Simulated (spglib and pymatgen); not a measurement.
Simulated powder pattern, Co Kα, λ = 1.79026 Å (kinematic, ideal powder, no thermal factors, no anomalous dispersion; the 14 strongest lines at most, above 1 %, up to 2θ = 90°):

| 2θ (°) | I/Imax (%) |
|---|---|
| 21.21 | 16 |
| 29.18 | 19 |
| 34.78 | 63 |
| 35.02 | 100 |
| 40.99 | 12 |
| 46.21 | 14 |
| 50.19 | 34 |
| 54.73 | 14 |
| 62.66 | 23 |
| 62.82 | 19 |
| 66.65 | 11 |
| 73.99 | 17 |
| 77.57 | 12 |
| 84.43 | 11 |

Pick the candidate that matches the pattern.
A. Ba3ZnIrRuO9, P-3m1 (No. 164), a = b = 5.8542 Å, c = 14.3476 Å, α = β = 90.00°, γ = 120.00°
B. Ba3SmIrRuO9, P6₃mc (No. 186), a = b = 5.9501 Å, c = 14.7234 Å, α = β = 90.00°, γ = 120.00°
C. Ba3TmIrRuO9, P6₃mc (No. 186), a = b = 5.9264 Å, c = 14.6104 Å, α = β = 90.00°, γ = 120.00°
D. Ba3PrIrRuO9, P6₃mc (No. 186), a = b = 6.0328 Å, c = 15.0076 Å, α = β = 90.00°, γ = 120.00°

B, Ba3SmIrRuO9, P6₃mc (No. 186), a = b = 5.9501 Å, c = 14.7234 Å, α = β = 90.00°, γ = 120.00°

Other candidates: Ba3ZnIrRuO9, DFT-relaxed, Materials Project mp-1228233; Ba3PrIrRuO9, DFT-relaxed, Materials Project mp-1228216; Ba3TmIrRuO9, DFT-relaxed, Materials Project mp-1227963.

Structure: Materials Project mp-1228168, relaxed with DFT. Worked out with spglib and pymatgen to 0.01 Å.
